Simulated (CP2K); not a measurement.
CP2K 2026.2, DFT, PBE, Gaussian and plane waves, DZVP-MOLOPT bases, GTH-PBE potentials: K3P, atoms displaced (from the phase in space group 194, mp-7897) (P2K6), 8 atoms. Basis and mesh were picked for this test and aren't claimed converged.

- cell = 5.67, 5.67, 10.02 Å; 90, 90, 120°
- distance to the nearest atom = 3.23 to 3.36 Å
- task = scf
- basis = P=DZVP-MOLOPT-SR-GTH-q5 K=DZVP-MOLOPT-SR-GTH-q9
- GLOBAL/RUN_TYPE = ENERGY_FORCE
- GLOBAL/PRINT_LEVEL = LOW
- QS/METHOD = GPW
- QS/EPS_DEFAULT = 1e-12
- MGRID/CUTOFF = 400 Ry
- MGRID/REL_CUTOFF = 50 Ry
- SCF/SCF_GUESS = ATOMIC
- SCF/EPS_SCF = 1e-06
- SCF/MAX_SCF = 150
- SCF/DIAGONALIZATION/ALGORITHM = STANDARD
- SCF/ADDED_MOS = 7
- SCF/SMEAR/METHOD = FERMI_DIRAC
- SCF/SMEAR/ELECTRONIC_TEMPERATURE = [K] 300
- KPOINTS/SCHEME = MONKHORST-PACK 4 4 2
- KPOINTS/GAMMA_CENTERED = T
- GLOBAL/PREFERRED_DIAG_LIBRARY = ELPA (default)
- MGRID/NGRIDS = 4 (default)
- basis functions = 110

One run each.

All on 2 ranks. Base settings, kept where nothing else is said: SCF/MIXING/METHOD = BROYDEN_MIXING, SCF/MIXING/ALPHA = 0.4, SCF/MIXING/NBUFFER = 8, SCF/MIXING/NMIXING = 2 (default), SCF/MIXING/BETA = 0.5 (default), SCF/MIXING/NSKIP = 0 (default). The settings tried:
- SCF/MIXING/METHOD = MULTISECANT_MIXING
- SCF/MIXING/METHOD = KERKER_MIXING
- SCF/MIXING/NBUFFER = 14
- SCF/MIXING/ALPHA = 0.3
- SCF/MIXING/BETA = 1
- SCF/MIXING/BETA = 2.5
- SCF/MIXING/ALPHA = 0.2
- SCF/MIXING/METHOD = DIRECT_P_MIXING, SCF/MIXING/NBUFFER = not set
- SCF/MIXING/ALPHA = 0.8
- SCF/MIXING/NSKIP = 2
- SCF/MIXING/ALPHA = 0.1
- SCF/MIXING/NMIXING = 1
- SCF/MIXING/ALPHA = 0.05
- SCF/MIXING/BETA = 1.5
- the base settings

### Question
Name the extremes by SCF steps: fewest, most, and any that don't converge.

### Answer
Fewest SCF steps, with those close behind: the base settings (12); SCF/MIXING/NMIXING = 1 (12); SCF/MIXING/ALPHA = 0.8 (12); SCF/MIXING/NBUFFER = 14 (13); SCF/MIXING/ALPHA = 0.3 (14); SCF/MIXING/NSKIP = 2 (14). Most among those that reach the base run's result: SCF/MIXING/BETA = 2.5 (30); SCF/MIXING/METHOD = KERKER_MIXING (30). No count from: SCF/MIXING/METHOD = MULTISECANT_MIXING (unfinished when stopped at the time that we allowed, after 42 SCF steps). All the others converged.

| setting | SCF steps | end |
|---|---|---|
| the base settings | 12 | converged |
| SCF/MIXING/NMIXING = 1 | 12 | converged |
| SCF/MIXING/ALPHA = 0.8 | 12 | converged |
| SCF/MIXING/NBUFFER = 14 | 13 | converged |
| SCF/MIXING/ALPHA = 0.3 | 14 | converged |
| SCF/MIXING/NSKIP = 2 | 14 | converged |
| SCF/MIXING/ALPHA = 0.2 | 16 | converged |
| SCF/MIXING/ALPHA = 0.1 | 17 | converged |
| SCF/MIXING/BETA = 1 | 18 | converged |
| SCF/MIXING/ALPHA = 0.05 | 19 | converged |
| SCF/MIXING/METHOD = DIRECT_P_MIXING, SCF/MIXING/NBUFFER = not set | 20 | converged |
| SCF/MIXING/BETA = 1.5 | 22 | converged |
| SCF/MIXING/METHOD = KERKER_MIXING | 30 | converged |
| SCF/MIXING/BETA = 2.5 | 30 | converged |
